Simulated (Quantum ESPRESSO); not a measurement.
# Quadrupole interaction in YHSe (changed cell)

```
CELL_PARAMETERS angstrom
      3.87934     0.00000     0.00000
     -1.93967     3.35961     0.00000
      0.00000     0.00000     3.83724
ATOMIC_POSITIONS crystal
  Y  0.00000 0.00000 0.00000
  H  0.33333 0.66667 0.00000
  Se 0.66667 0.33333 0.50000
```
The cell was made here from a computed Materials Project entry: strained by -2 % along the unique axis and by +1 % across it, atoms relaxed (PBE without dispersion, pw.x of a modified build of Quantum ESPRESSO, symmetry kept). The parent is YHSe in P-6m2; whether this form has been observed was not checked. Stability against distortions was not tested. The run has no spin polarisation.

Computed: field gradients by PBE PAW (JTH datasets; density from pw.x of Quantum ESPRESSO, gradients reconstructed from it by a script), 30 Ha, k-mesh 7×7×6 through Γ.

```tsv
site	site symmetry	Vzz (a.u.)	η_Q	∣C_Q∣ (MHz)
Y (atom 1)	-6m2	0.279	0.00	–
H (atom 2)	-6m2	-0.045	0.00	0.030 (²H)
Se (atom 3)	-6m2	0.284	0.00	–
```

Quadrupole moments taken as inputs (sizes, barn, from the tables of PySCF and pymatgen): ²H 0.00286.

Convention: |Vzz| is the largest principal value, η_Q = (Vxx − Vyy)/Vzz, |C_Q| = |eQVzz/h|. Cores are frozen. Against all-electron runs on small test molecules, this scheme's |Vzz| missed by −3 to +1 % on H. Y, Se had no test against all-electron runs. The structure is static (0 K, no zero-point motion).
